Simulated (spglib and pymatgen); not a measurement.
```
NdSbO4
1.0
    7.67468     0.00000     0.00000
    0.00000     5.51520     0.00000
   -1.37331     0.00000     7.53916
Nd Sb O
4 4 16
Direct
  0.84962   0.72588   0.10101
  0.15038   0.27412   0.89899
  0.15038   0.22588   0.39899
  0.84962   0.77412   0.60101
  0.66333   0.23173   0.30174
  0.33667   0.76827   0.69826
  0.33667   0.73173   0.19826
  0.66333   0.26827   0.80174
  0.87959   0.02330   0.32700
  0.12041   0.97670   0.67300
  0.12041   0.52330   0.17300
  0.87959   0.47670   0.82700
  0.66696   0.35915   0.05523
  0.33304   0.64085   0.94477
  0.33304   0.85915   0.44477
  0.66696   0.14085   0.55523
  0.82768   0.00331   0.87085
  0.17232   0.99669   0.12915
  0.17232   0.50331   0.62915
  0.82768   0.49669   0.37085
  0.43966   0.08827   0.79746
  0.56034   0.91173   0.20254
  0.56034   0.58827   0.70254
  0.43966   0.41173   0.29746
```

**Question.** Compute the reciprocal basis b1, b2, b3 (a_i·b_j = 2π δ_ij).

**Answer.** rows in 1/Å:
```
0.8187  0.0000  0.1491
0.0000  1.1392  0.0000
0.0000  0.0000  0.8334
```

Zone volume 0.7773 Å⁻³.

**Question.** How many irreducible k-points remain of a Γ-centred 4×4×4 mesh, with time reversal?

**Answer.** 30 of 64.

Coordinates from mp-13195 of the Materials Project (computed, not measured). By spglib and pymatgen, symprec 0.01 Å.
